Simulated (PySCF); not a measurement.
Constitutional and geometric isomers with formula C5H8. Gas-phase values, no solvent. One relaxed conformer stands for each flexible species; it need not be the lowest. Strings in code marks are SMILES. All members: neutral, multiplicity 1. Level: B3LYP-D3(BJ)/def2-TZVP (PySCF), beside PBE-D3(BJ)/def2-TZVP // B3LYP-D3(BJ)/def2-TZVP (PySCF) at the same geometries. B3LYP has the VWN-RPA correlation part, as in Gaussian. 

```csv
species,"HOMO–LUMO gap, PBE (eV)","HOMO–LUMO gap, B3LYP-D3(BJ) (eV)"
`C=C/C=C\C` (C–C–C–C torsion 180°),3.90,withheld
`C=C1CCC1`,5.11,6.78
`CC1(C)C=C1`,5.15,6.87
`CCC1=CC1` (C–C–C–C torsion 0°),5.19,6.94
`CC=C1CC1`,5.27,6.95
`C=C1C[C@@H]1C`,5.41,7.08
`C[C@]12C[C@H]1C2`,6.26,7.67
`C1CC12CC2`,7.58,9.03
```

Fit y = a + b·x, y being the HOMO–LUMO gap at the first level, to the 7 complete rows by least squares, with x = the PBE value in eV. Give a, b and the rms residual, and predict the withheld value.

Means of the 7 rows: x̄ = 5.71, ȳ = 7.3314 eV. Σ(x − x̄)² = 5.027 and Σ(x − x̄)(y − ȳ) = 4.3986, so b = 0.875 and a = ȳ − b·x̄ = 2.335 eV. The rms residual is 0.065 eV. At x = 3.9 the line gives 5.75 eV, outside the range of the fitted rows. The run for `C=C/C=C\C` (C–C–C–C torsion 180°) gave 5.40 eV, so the line is off by 0.35 eV, more than twice the rms residual.

Codes: PySCF.
